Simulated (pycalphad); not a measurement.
An equivalent pycalphad script:

```python
from pycalphad import Database, equilibrium, calculate, variables as v
import numpy as np
db = Database('COST507.tdb')
comps = ['TA', 'TI', 'VA']
phases = ['BCC_A2', 'HCP_A3', 'LIQUID']
eq = equilibrium(db, comps, phases, {v.X('TI'): 0.604, v.T: np.arange(3500, 499, -100), v.P: 101325, v.N: 1}, output=['HM', 'SM'])
```

Source of the numbers: pycalphad with the COST 507 light-alloy database (1999); pressure 1 atm. The data set is of 1999 and partly superseded. Amounts are mole fractions of atoms. Diffusion is slow at the low end, where real alloys seldom reach equilibrium.

Results at three of the temperatures:

```
T = 3200.00 K, P = 101325 Pa, N = 1 mol of atoms
G = -277326 J/mol, H = 128564 J/mol, S = 126.84 J/(mol K)  (SER reference)
chemical potentials (J/mol): Ta -286730, Ti -271160
phase             fraction      x(Ta)      x(Ti)
LIQUID              1.0000     0.3960     0.6040
```

```
T = 1800.00 K, P = 101325 Pa, N = 1 mol of atoms
G = -119971 J/mol, H = 50218 J/mol, S = 94.55 J/(mol K)  (SER reference)
chemical potentials (J/mol): Ta -130921, Ti -112792
phase             fraction      x(Ta)      x(Ti)
BCC_A2              1.0000     0.3960     0.6040
```

```
T = 1400.00 K, P = 101325 Pa, N = 1 mol of atoms
G = -83703 J/mol, H = 37528 J/mol, S = 86.59 J/(mol K)  (SER reference)
chemical potentials (J/mol): Ta -93069, Ti -77563
phase             fraction      x(Ta)      x(Ti)
BCC_A2              1.0000     0.3960     0.6040
```

Changes of the phase set, refined by bisection:

```csv
T (°C),phases above,phases below
2121.7,LIQUID,BCC_A2 + LIQUID
1966.5,BCC_A2 + LIQUID,BCC_A2
624.2,BCC_A2,BCC_A2 + HCP_A3
```

BCC_A2 is bcc; HCP_A3 is hcp.
